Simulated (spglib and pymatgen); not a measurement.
Space group Cmcm (No. 63); a = 5.5598 Å, b = 8.3772 Å, c = 6.7801 Å, α = β = γ = 90.00°

```csv
atom,site,symmetry,x,y,z
Mn,4a,2/m..,0.0000,0.0000,0.0000
Se,4c,m2m,0.0000,0.3524,0.2500
O,8f,m..,0.0000,0.2460,0.0474
O,8g,..m,0.2451,0.4695,0.2500
```

Task: List the strongest reflections for neutron radiation (λ = 1.5401 Å).

Result: Simulated powder pattern, neutron, λ = 1.5401 Å (kinematic, ideal powder, no thermal factors, coherent scattering alone; the 30 strongest lines at most, above 1 %, up to 2θ = 90°):

| 2θ (°) | I/Imax (%) | hkl |
|---|---|---|
| 19.14 | 35 | (110) |
| 23.23 | 64 | (111) |
| 24.96 | 40 | (021) |
| 26.26 | 24 | (002) |
| 33.98 | 76 | (022) |
| 38.84 | 100 | (220) |
| 45.06 | 26 | (132) |
| 45.56 | 15 | (023) |
| 52.27 | 14 | (311) |
| 54.04 | 14 | (004) |
| 54.74 | 20 | (133) |
| 56.61 | 19 | (241) |
| 61.77 | 50 | (242) |
| 66.46 | 17 | (332) |
| 67.29 | 19 | (400) |
| 68.52 | 44 | (224) |
| 69.88 | 17 | (243) |
| 72.12 | 26 | (153) |
| 72.56 | 30 | (115) |
| 72.98 | 13 | (421) |
| 73.24 | 26 | (062) |
| 74.31 | 11 | (333) |
| 77.56 | 40 | (422) |
| 77.74 | 23 | (261) |
| 80.60 | 17 | (244) |
| 82.24 | 17 | (262) |
| 85.05 | 12 | (423) |
| 85.91 | 13 | (006) |
| 89.66 | 15 | (263) |
| 90.00 | 23 | (353) |

Structure: Materials Project mp-555327, relaxed with DFT. By spglib and pymatgen, symprec 0.01 Å.
